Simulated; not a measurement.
Unnamed-code run on GaSb (R3m, 2 atoms in the cell): self-consistent single point.

Computed with PBEsol, default PAW files made with PBE (plane waves; the unnamed code).

```
GaSb
1.0
    0.00000     3.06525     3.06525
    3.06525     0.00000     3.06525
    3.06525     3.06525     0.00000
Ga Sb
1 1
Direct
  0.00471   0.00471   0.00471
  0.25000   0.25000   0.25000
```

Reference input (self-consistent single point, DFT, PBEsol, plane waves, default PAW files made with PBE): basis.ecutwfc = 420 eV; kpoints.mp_grid.grid = 7 7 7; hamiltonian.xc = pbesol; hamiltonian.pseudopotentials = {kind: paw} (the program's default PAW files); scf.occupations.method = fermi_dirac; scf.occupations.width = 0.02 eV. This run's input differs from it in these lines:

Input for the unnamed code:
```diff
@@ -10,3 +10,3 @@
 basis:
-  ecutwfc: 420.0
+  ecutwfc: 1010.0
 kpoints:
```

The program printed (abridged):

```
SCF iter   1: F=—  HF=-10151.514541 eV  |F-HF|=—  |Δ(HF+E_count)|=         —  Δρ=2.51e-3  dr2=4.50e-3  ethr=1.77e-3  ⟨swp⟩=6.1  Hψ=4420  notcnv=0
all-band conjugate gradients solve this SCF's bands
preconditioner: auto → none
SCF iter   2: F=—  HF=-10151.511807 eV  |F-HF|=—  |Δ(HF+E_count)|=   2.73e-3  Δρ=1.03e-3  dr2=4.67e-4  ethr=1.61e-5  ⟨swp⟩=3.1  Hψ=1878  notcnv=0
SCF iter   3: F=—  HF=-10151.511946 eV  |F-HF|=—  |Δ(HF+E_count)|=   1.39e-4  Δρ=2.53e-4  dr2=2.72e-5  ethr=1.67e-6  ⟨swp⟩=2.3  Hψ=1386  notcnv=0
SCF iter   4: F=—  HF=-10151.511960 eV  |F-HF|=—  |Δ(HF+E_count)|=   1.40e-5  Δρ=9.31e-5  dr2=4.42e-6  ethr=9.72e-8  ⟨swp⟩=2.0  Hψ=1409  notcnv=0
SCF iter   5: F=—  HF=-10151.511960 eV  |F-HF|=—  |Δ(HF+E_count)|=   9.83e-8  Δρ=2.26e-5  dr2=2.99e-7  ethr=1.58e-8  ⟨swp⟩=2.0  Hψ=1409  notcnv=0
SCF iter   6: F=-10151.511960 eV  HF=-10151.511960 eV  |F-HF|=1.95e-9  |Δ(HF+E_count)|=   8.84e-8  Δρ=5.11e-6  dr2=1.31e-8  ethr=3.57e-10  ⟨swp⟩=7.6  Hψ=4119  notcnv=0
SCF 1 converged in 6 iterations: F = -10151.511960 eV  dr2 = 1.31e-8
Free energy (F): -10151.511960 eV
Internal energy: -10151.511798 eV  (E = F + TS)
E sigma→0 (E₀):  -10151.511879 eV
Entropy (-TS):   -0.000162 eV (-0.081 meV/atom)
Fermi energy:    7.573692 eV
--- Forces (eV/Å), atoms counted from 1 ---
  atom   1  Ga    -0.23662490    -0.23662490    -0.23662490
  atom   2  Sb     0.23662502     0.23662502     0.23662502
--- Stress (GPa, compression-positive) ---
       -0.376249       0.587009       0.587009
        0.587009      -0.376249       0.587009
        0.587009       0.587009      -0.376249
  P = ⅓ Tr σ = -0.3762 GPa (-3.762 kbar)
  The stress holds the Pulay correction. Without it, at fixed plane waves, as pw.x and ABINIT print it: P = -0.3772 GPa
```

The run converged in 6 iterations. Against the reference run the free energy falls by 1.5 meV/atom, the pressure hardly changes (-0.37 to -0.38 GPa) and the largest force stays at 0.410 eV/Å.

The starting cell has typed, rounded lattice constants, without a prior relaxation at this level. Its lattice was rescaled by up to half a per cent. One atom was moved a little off its site on purpose. The unnamed code's pressure includes its estimate of the finite-basis (Pulay) stress. The run gives no clean gap (levels at the Fermi energy touch, overlap or are partly filled at this smearing), which alone does not show that the compound is a metal.
